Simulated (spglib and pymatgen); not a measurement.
Ga₂FeSe₄ in P-42m

Space group P-42m (No. 111); a = b = 5.5165 Å, c = 5.7449 Å, α = β = γ = 90.00°

| atom | site | symmetry | x | y | z |
|---|---|---|---|---|---|
| Ga | 2f | 222. | 0.0000 | 0.5000 | 0.5000 |
| Fe | 1a | -42m | 0.0000 | 0.0000 | 0.0000 |
| Se | 4n | ..m | 0.2588 | 0.2588 | 0.2374 |

Q: Do the factor-group analysis of the Γ-point phonons.

A: Point group -42m, 7 atoms in the primitive cell, 21 modes. Γ = 2A1 + 2A2 + B1 + 4B2 + 6E. Acoustic: B2 + E. IR active: 3B2 + 5E. Raman active: 2A1 + B1 + 3B2 + 5E. Silent: 2A2. (Labels as in phonopy's character tables, standard setting.)

The structure is the DFT-relaxed one (GGA, GGA+U or r2SCAN) of Materials Project entry mp-1078053. Analysis: spglib and pymatgen, 0.01 Å.
